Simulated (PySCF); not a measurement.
BH3OSe, SMILES OB[SeH].

The structure is a stationary point at PBE0-D3(BJ)/def2-TZVP. Other conformers were not sampled.

Computed with PySCF with PBE/def2-TZVPD.

Symmetry labels are those of the subgroup Cs that the program uses (full group Cs).

Computed valence orbital energies around the gap with their symmetry:
```csv
orbital,symmetry,energy (eV)
HOMO−7,A',-17.85
HOMO−6,A',-14.52
HOMO−5,A',-11.17
HOMO−4,A',-10.39
HOMO−3,A",-9.34
HOMO−2,A',-8.92
HOMO−1,A',-7.41
HOMO,A",-6.34
LUMO,A",-1.28
LUMO+1,A',-1.19
LUMO+2,A',-0.43
LUMO+3,A',-0.01
```
